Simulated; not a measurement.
C₂H₁₀AlAsO (SMILES [AsH3].[CH3][Al]([CH3])[OH]), singlet, geometry from GFN2-xTB (such geometries of metal compounds can be far from the true shape), atoms displaced at random by about 0.08 Å a coordinate; the program with HF/STO-3G, gradient.

The program was given this input:
Input for the program:
```yaml
crystal:
  periodic: [false, false, false]
  atoms:
    - {symbol: Al, position_ang: [0.08016889, 0.75332405, 1.22305304]}
    - {symbol: C, position_ang: [2.07688788, 0.94447381, 1.01239387]}
    - {symbol: H, position_ang: [2.47009955, 0.04243112, 1.32394215]}
    - {symbol: H, position_ang: [2.42019023, 1.66221772, 1.69857512]}
    - {symbol: H, position_ang: [2.41629648, 1.13681302, 0.09068771]}
    - {symbol: C, position_ang: [-1.00824041, -0.63471979, 2.22809387]}
    - {symbol: H, position_ang: [-1.93899453, -1.06009329, 1.73343584]}
    - {symbol: H, position_ang: [-1.22705259, -0.25887777, 3.13294101]}
    - {symbol: H, position_ang: [-0.33389498, -1.44996087, 2.31196007]}
    - {symbol: O, position_ang: [-0.85353541, 1.97036197, 0.27834623]}
    - {symbol: H, position_ang: [-1.48382479, 2.68771044, 0.06083824]}
    - {symbol: As, position_ang: [-0.18279115, -0.81285043, -1.35327034]}
    - {symbol: H, position_ang: [-0.10192831, -1.75282061, -2.32233065]}
    - {symbol: H, position_ang: [0.24029527, 0.35764930, -2.17187375]}
    - {symbol: H, position_ang: [-1.51112962, -0.67228979, -1.52942734]}
basis:
  gaussian:
    orbitals: STO-3G
hamiltonian:
  xc: hf
output: {forces: true}
```

Q: What does the program print? Leave out banner, timings and long lists.

A: 
```
Functional definition: HF
624 factors; integrals over basis functions are off by at most 7.3e-5 eV
mean field evaluation 1: about -70821.2658 eV, gradient 2.7e1 eV
mean field evaluation 2: about -70821.3676 eV, gradient 2.7e1 eV
mean field evaluation 4: about -70824.1962 eV, gradient 1.4e0 eV
mean field evaluation 8: about -70824.2042 eV, gradient 2.8e-5 eV
mean field -70824.20422239 eV, -2602.7414988030 hartree, gradient 7.0e-5 eV, S^2 0.000000; 0 other end points of the search recorded, 0 dependent functions left out
the calculation of the forces begins
reference -70824.20422239 eV, -2602.7414988030 hartree; 38, 38 occupied and 14, 14 virtual orbitals, 624 factors
Total energy: -70824.20422239 eV, -2602.7414988030 hartree
Atom 0 at     0.080169     0.753324     1.223053 Å, force    -2.883927     2.363186    -2.988565 eV/Å
Atom 1 at     2.076888     0.944474     1.012394 Å, force    -5.654727    -0.581142     3.816513 eV/Å
Atom 2 at     2.470100     0.042431     1.323942 Å, force     1.276680    -2.280897     0.628574 eV/Å
Atom 3 at     2.420190     1.662218     1.698575 Å, force     0.679617     1.274534     0.692950 eV/Å
Atom 4 at     2.416296     1.136813     0.090688 Å, force     1.231827     1.122076    -4.159405 eV/Å
Atom 5 at    -1.008240    -0.634720     2.228094 Å, force     1.042372     0.242036    -6.333163 eV/Å
Atom 6 at    -1.938995    -1.060093     1.733436 Å, force     1.799031     1.409471     0.854496 eV/Å
Atom 7 at    -1.227053    -0.258878     3.132941 Å, force    -1.216001     1.146731     4.148922 eV/Å
Atom 8 at    -0.333895    -1.449961     2.311960 Å, force     0.444972    -0.981859     0.688832 eV/Å
Atom 9 at    -0.853535     1.970362     0.278346 Å, force     3.130655    -3.377807     1.258888 eV/Å
Atom 10 at    -1.483825     2.687710     0.060838 Å, force     0.230161    -0.640837     1.354123 eV/Å
Atom 11 at    -0.182791    -0.812850    -1.353270 Å, force     3.044744     2.801406     2.449281 eV/Å
Atom 12 at    -0.101928    -1.752821    -2.322331 Å, force     0.726611    -2.363479    -2.285339 eV/Å
Atom 13 at     0.240295     0.357649    -2.171874 Å, force    -0.356022    -0.810270     0.226317 eV/Å
Atom 14 at    -1.511130    -0.672290    -1.529427 Å, force    -3.495994     0.676851    -0.352423 eV/Å
Dipole moment:    -0.045776    -0.122735    -0.160740 e Å
```
